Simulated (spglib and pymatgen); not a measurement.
**Mn₄SiO₇ structure problem**

Mn$_{4}$SiO$_{7}$: hexagonal, a = 8.1281 Å, b = 8.1281 Å, c = 4.9402 Å, α = 90.00°, β = 90.00°, γ = 120.00°.

Q: Compute d for (0 -1 2) and (3 -1 -2) and their interplanar angle.

A: d(0 -1 2) = 2.331 Å, d(3 -1 -2) = 1.810 Å, angle between normals 137.2°; both lie in the zone [463].

Q: Give the spacings of the planes (212) and (-1 1 0) and the angle between them.

A: d(212) = 1.810 Å, d(-1 1 0) = 7.039 Å, angle between normals 97.4°; both lie in the zone [-2 -2 3].

Q: Give the spacings of the planes (100) and (-1 -2 3) and the angle between them.

A: d(100) = 7.039 Å, d(-1 -2 3) = 1.400 Å, angle between normals 113.4°; both lie in the zone [0 -3 -2].

Coordinates from mp-18442 of the Materials Project (computed, not measured). By spglib and pymatgen, symprec 0.01 Å.
